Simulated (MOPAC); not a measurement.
MOPAC input (PM7):

```
PM7 PRECISE GNORM=0.05 LET XYZ GEO-OK AUX(PRECISION=9) THREADS=1
H2FNZn

Zn   -0.00119144 1    0.02643681 1   -0.01894923 1
F     0.66784104 1    1.28324622 1   -1.04492430 1
N    -0.54678419 1   -1.33182992 1    1.05925181 1
H    -1.18670939 1   -1.98475590 1    0.62343225 1
H    -0.96062740 1   -1.03475511 1    1.93460067 1
```

From the last part of the output:

```
                                                       MOPAC v23.2.5 Linux

          FINAL HEAT OF FORMATION =        -23.91787 KCAL/MOL =    -100.07235 KJ/MOL

          COSMO AREA              =         79.82 SQUARE ANGSTROMS
          COSMO VOLUME            =         56.14 CUBIC ANGSTROMS

          GRADIENT NORM           =          0.02460          =       0.01100 PER ATOM
          IONIZATION POTENTIAL    =          9.645359 EV
          HOMO LUMO ENERGIES (EV) =         -9.645  1.199
          NO. OF FILLED LEVELS    =          8
          MOLECULAR WEIGHT        =        100.4009         POINT GROUP:  Cs

          MOLECULAR DIMENSIONS (Angstroms)

            Atom       Atom       Distance
            H     4    F     2     3.93511
            H     5    F     2     1.57881
            N     3    H     4     0.41913

          SCF CALCULATIONS        =         14

   ATOM   CHEMICAL          X               Y               Z
  NUMBER   SYMBOL      (ANGSTROMS)     (ANGSTROMS)     (ANGSTROMS)

     1      Zn          0.02955290  *   0.03959599  *  -0.03378387  *
     2       F          0.60699433  *   1.22126287  *  -0.98952254  *
     3       N         -0.53423838  *  -1.32892101  *   1.05497537  *
     4       H         -1.20030802  *  -1.90228713  *   0.57962312  *
     5       H         -0.97724178  *  -0.96494553  *   1.87329824  *

                             CARTESIAN COORDINATES

   1   Zn        0.029552898     0.039595987    -0.033783868
   2    F        0.606994326     1.221262874    -0.989522544
   3    N       -0.534238377    -1.328921008     1.054975373
   4    H       -1.200308020    -1.902287134     0.579623125
   5    H       -0.977241780    -0.964945528     1.873298240

           Empirical Formula: H2 N Zn F  =     5 atoms

      MOLECULAR POINT GROUP   :   Cs

                  EIGENVALUES
 -36.94563 -34.66634 -15.75462 -13.73601 -13.46996 -13.45407 -13.10902  -9.64536
   1.19899   3.49012   3.53740   5.31587   6.47688   7.22528

              NET ATOMIC CHARGES AND DIPOLE CONTRIBUTIONS

  ATOM NO.   TYPE          CHARGE      No. of ELECS.   s-Pop       p-Pop
    1         Zn           0.820271        1.1797     0.71467     0.46506
    2          F          -0.544395        7.5444     1.93789     5.60651
    3          N          -0.742255        5.7423     1.63081     4.11144
    4          H           0.233190        0.7668     0.76681
    5          H           0.233189        0.7668     0.76681
 DIPOLE           X         Y         Z       TOTAL
 POINT-CHG.    -2.005    -1.511     1.441     2.895
 HYBRID        -0.538     0.922    -0.575     1.212
 SUM           -2.543    -0.589     0.866     2.750

          ATOMIC ORBITAL ELECTRON POPULATIONS

     Atom    s        px        py        pz
    1 Zn   0.71467   0.09744   0.21478   0.15283
    2  F   1.93789   1.93633   1.80562   1.86456
    3  N   1.63081   1.50063   1.36417   1.24664
    4  H   0.76681
    5  H   0.76681

 **********************
 *                    *
 * JOB ENDED NORMALLY *
 *                    *
 **********************

 == MOPAC DONE ==
```

The geometry given is a B3LYP-D3(BJ)/def2-TZVP minimum.
